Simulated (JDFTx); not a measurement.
An input for a modified build of JDFTx (Ni(111), linear PCM (GLSSA13), water, 1 M NaCl; bohr, hartree) and the course of its log:

```
lattice \
  4.6436280312 2.3218140250 0.0000000000 \
  0.0000000000 4.0214998419 0.0000000000 \
  0.0000000000 0.0000000000 41.5739747418
coords-type Lattice
ion Ni 0.0000000000 0.0000000000 -0.1367985540 0
ion Ni 0.3333333333 0.3333333333 -0.0455995180 0
ion Ni 0.6666666667 0.6666666667 0.0455995180 0
ion Ni 0.0000000000 0.0000000000 0.1367985540 0
ion-species pseudo/ni_pbe_v1.4.upf
elec-cutoff 20 100
elec-ex-corr gga-PBE
coulomb-interaction Slab 001
coulomb-truncation-embed 0 0 0
kpoint-folding 12 12 1
elec-smearing Fermi 0.004
elec-n-bands 50
spintype z-spin
elec-initial-magnetization 2.8 no
initial-magnetic-moments Ni 0.7 0.7 0.7 0.7
electronic-scf nIterations 100 energyDiffThreshold 1e-08 mixFraction 0.3
fluid LinearPCM
pcm-variant GLSSA13
fluid-solvent H2O
fluid-cation Na+ 1
fluid-anion Cl- 1
fluid-minimize nIterations 400 knormThreshold 1e-11
wavefunction read vac.wfns
elec-initial-eigenvals vac.eigenvals
dump-name f0.$VAR
dump End State Ecomponents EigStats BandEigs Forces ElecDensity IonicPositions Fillings Kpoints Dtot FluidDebug BoundCharge FluidDensity
```

```
[one cycle in 5 is shown, and the last three; fluid-solver lines are left out]
	FillingsUpdate:  mu: -0.178032844  nElectrons: 72.000000  magneticMoment: [ Abs: 3.08619  Tot: +2.66150 ]
SCF: Cycle:  0   F: -684.908982535565883   dF: -2.570e-06   |Residual|: 4.192e-04   |deigs|: 1.187e-05
	FillingsUpdate:  mu: -0.178104608  nElectrons: 72.000000  magneticMoment: [ Abs: 3.08734  Tot: +2.66170 ]
SCF: Cycle:  5   F: -684.908983077153380   dF: -1.927e-07   |Residual|: 1.200e-04   |deigs|: 4.011e-05
	FillingsUpdate:  mu: -0.178136881  nElectrons: 72.000000  magneticMoment: [ Abs: 3.08700  Tot: +2.66198 ]
SCF: Cycle: 10   F: -684.908983104907406   dF: -3.040e-08   |Residual|: 4.331e-05   |deigs|: 3.581e-05
	FillingsUpdate:  mu: -0.178156339  nElectrons: 72.000000  magneticMoment: [ Abs: 3.08694  Tot: +2.66206 ]
SCF: Cycle: 15   F: -684.908983108745701   dF: -2.952e-07   |Residual|: 1.944e-05   |deigs|: 3.283e-05
	FillingsUpdate:  mu: -0.178171323  nElectrons: 72.000000  magneticMoment: [ Abs: 3.08690  Tot: +2.66205 ]
SCF: Cycle: 20   F: -684.908983082522354   dF: +1.452e-08   |Residual|: 9.009e-05   |deigs|: 2.666e-05
	FillingsUpdate:  mu: -0.178144325  nElectrons: 72.000000  magneticMoment: [ Abs: 3.08690  Tot: +2.66204 ]
SCF: Cycle: 25   F: -684.908983101433819   dF: +4.317e-09   |Residual|: 3.367e-05   |deigs|: 1.201e-05
	FillingsUpdate:  mu: -0.178144298  nElectrons: 72.000000  magneticMoment: [ Abs: 3.08690  Tot: +2.66204 ]
SCF: Cycle: 30   F: -684.908983101648573   dF: +4.865e-09   |Residual|: 2.305e-05   |deigs|: 1.009e-05
	FillingsUpdate:  mu: -0.178168056  nElectrons: 72.000000  magneticMoment: [ Abs: 3.08690  Tot: +2.66203 ]
SCF: Cycle: 35   F: -684.908983088172590   dF: +9.667e-09   |Residual|: 7.239e-05   |deigs|: 2.484e-05
	FillingsUpdate:  mu: -0.178143807  nElectrons: 72.000000  magneticMoment: [ Abs: 3.08690  Tot: +2.66203 ]
SCF: Cycle: 40   F: -684.908983106905112   dF: -2.877e-08   |Residual|: 1.275e-05   |deigs|: 1.445e-05
	FillingsUpdate:  mu: -0.178171540  nElectrons: 72.000000  magneticMoment: [ Abs: 3.08691  Tot: +2.66203 ]
SCF: Cycle: 45   F: -684.908983090188372   dF: +6.984e-09   |Residual|: 6.262e-05   |deigs|: 2.234e-05
	FillingsUpdate:  mu: -0.178172087  nElectrons: 72.000000  magneticMoment: [ Abs: 3.08691  Tot: +2.66203 ]
SCF: Cycle: 50   F: -684.908983087005026   dF: +3.938e-09   |Residual|: 6.797e-05   |deigs|: 2.057e-05
	FillingsUpdate:  mu: -0.178154539  nElectrons: 72.000000  magneticMoment: [ Abs: 3.08691  Tot: +2.66203 ]
SCF: Cycle: 55   F: -684.908983107756058   dF: +1.075e-09   |Residual|: 2.145e-05   |deigs|: 4.293e-06
	FillingsUpdate:  mu: -0.178152352  nElectrons: 72.000000  magneticMoment: [ Abs: 3.08690  Tot: +2.66203 ]
SCF: Cycle: 60   F: -684.908983108204325   dF: -3.150e-08   |Residual|: 1.504e-05   |deigs|: 1.974e-05
	FillingsUpdate:  mu: -0.178146325  nElectrons: 72.000000  magneticMoment: [ Abs: 3.08691  Tot: +2.66203 ]
SCF: Cycle: 65   F: -684.908983108521056   dF: -1.727e-08   |Residual|: 8.824e-06   |deigs|: 1.042e-05
	FillingsUpdate:  mu: -0.178154706  nElectrons: 72.000000  magneticMoment: [ Abs: 3.08691  Tot: +2.66203 ]
SCF: Cycle: 70   F: -684.908983109010933   dF: -1.752e-08   |Residual|: 4.653e-06   |deigs|: 2.126e-05
	FillingsUpdate:  mu: -0.178173474  nElectrons: 72.000000  magneticMoment: [ Abs: 3.08691  Tot: +2.66203 ]
SCF: Cycle: 75   F: -684.908983099338684   dF: +2.861e-09   |Residual|: 3.788e-05   |deigs|: 2.373e-05
	FillingsUpdate:  mu: -0.178151432  nElectrons: 72.000000  magneticMoment: [ Abs: 3.08691  Tot: +2.66203 ]
SCF: Cycle: 80   F: -684.908983107961717   dF: -6.571e-08   |Residual|: 1.755e-05   |deigs|: 9.414e-06
	FillingsUpdate:  mu: -0.178144407  nElectrons: 72.000000  magneticMoment: [ Abs: 3.08690  Tot: +2.66203 ]
SCF: Cycle: 85   F: -684.908983103904802   dF: +1.672e-09   |Residual|: 1.642e-05   |deigs|: 1.281e-05
	FillingsUpdate:  mu: -0.178154790  nElectrons: 72.000000  magneticMoment: [ Abs: 3.08691  Tot: +2.66203 ]
SCF: Cycle: 90   F: -684.908983108284133   dF: -2.063e-08   |Residual|: 1.500e-05   |deigs|: 1.735e-05
	FillingsUpdate:  mu: -0.178176800  nElectrons: 72.000000  magneticMoment: [ Abs: 3.08690  Tot: +2.66203 ]
SCF: Cycle: 95   F: -684.908983096983775   dF: +3.370e-09   |Residual|: 4.093e-05   |deigs|: 2.686e-05
	FillingsUpdate:  mu: -0.178171827  nElectrons: 72.000000  magneticMoment: [ Abs: 3.08691  Tot: +2.66203 ]
SCF: Cycle: 97   F: -684.908983073344075   dF: +3.330e-08   |Residual|: 7.946e-05   |deigs|: 2.529e-05
	FillingsUpdate:  mu: -0.178155474  nElectrons: 72.000000  magneticMoment: [ Abs: 3.08691  Tot: +2.66203 ]
SCF: Cycle: 98   F: -684.908983106473556   dF: -3.313e-08   |Residual|: 2.935e-05   |deigs|: 1.558e-05
	FillingsUpdate:  mu: -0.178147941  nElectrons: 72.000000  magneticMoment: [ Abs: 3.08691  Tot: +2.66203 ]
SCF: Cycle: 99   F: -684.908983099954298   dF: +6.519e-09   |Residual|: 3.175e-05   |deigs|: 7.357e-06
SCF: None of the convergence criteria satisfied after 100 iterations.
IonicMinimize: Iter:   0  F: -684.908983099954298  |grad|_K:  0.000e+00
IonicMinimize: Converged (|grad|_K<1.000000e-04).
```

This run gave no converged result. The loop ran out of cycles short of its threshold. It has stalled and not diverged: the last ten energies span 3e-08 Ha, so the total is near its end, but levels, forces and charges aren't shown converged.
